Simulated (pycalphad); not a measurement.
## Effect of Sn content in Zn-Sn

Computed with pycalphad from the COST 507 light-alloy database (1999), at 1 atm. The database dates from 1999; later assessments differ in places, in temperatures and in the compounds included. Amounts are mole fractions of atoms.

```tsv
alloy	liquidus (°C)	first solid	solidus (°C)	phases at 127 °C
Zn-25.55Sn (at.%)	368	hcp (Zn)	199	hcp (Zn) 0.74, bct (Sn) 0.26
Zn-38.32Sn (at.%)	356	hcp (Zn)	199	hcp (Zn) 0.62, bct (Sn) 0.38
Zn-51.1Sn (at.%)	332	hcp (Zn)	199	bct (Sn) 0.51, hcp (Zn) 0.49
Zn-76.65Sn (at.%)	249	hcp (Zn)	199	bct (Sn) 0.77, hcp (Zn) 0.23
```
